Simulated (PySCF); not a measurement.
Gas-phase reaction: WCl₆ + 2 NF₃ = WF₆ + N₂ + 3 Cl₂

Computed with PySCF (xtb for GFN2) and rigid-rotor harmonic-oscillator thermochemistry at 1 bar. † marks an energy on the PBE0/def2-TZVP geometry and frequencies; other levels use their own. All species are closed-shell singlets. W: scalar-relativistic def2 core potential, no spin-orbit coupling.

```csv
level,"ΔH°(298 K), kJ"
BLYP/def2-TZVP†,(withheld)
GFN2-xTB,-950
PBE/def2-SVP,(withheld)
PBE0/def2-SVP†,-831
r2SCAN/def2-TZVP†,(withheld)
ωB97X-V/def2-TZVP†,-960
```

Question: Fill in the missing entries.

Answer: 
- BLYP/def2-TZVP†, ΔH°(298 K), kJ: -961
- PBE/def2-SVP, ΔH°(298 K), kJ: -792
- r2SCAN/def2-TZVP†, ΔH°(298 K), kJ: -869
